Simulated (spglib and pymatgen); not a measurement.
CeCu5Ag: orthorhombic, a = 8.2389 Å, b = 5.0474 Å, c = 10.3665 Å, α = 90.00°, β = 90.00°, γ = 90.00°.

Q: Compute d for (3 -1 -1) and (-2 3 1) and their interplanar angle.

A: d(3 -1 -1) = 2.350 Å, d(-2 3 1) = 1.540 Å, angle between normals 141.2°; both lie in the zone [2 -1 7].

Q: Compute d for (1 -1 2) and (213) and their interplanar angle.

A: d(1 -1 2) = 3.311 Å, d(213) = 2.344 Å, angle between normals 69.1°; both lie in the zone [-5 1 3].

Q: Compute d for (212) and (1 -2 1) and their interplanar angle.

A: d(212) = 2.718 Å, d(1 -2 1) = 2.350 Å, angle between normals 101.2°; both lie in the zone [1 0 -1].

The structure is the DFT-relaxed one (GGA, GGA+U or r2SCAN) of Materials Project entry mp-1194241. By spglib and pymatgen, symprec 0.01 Å.
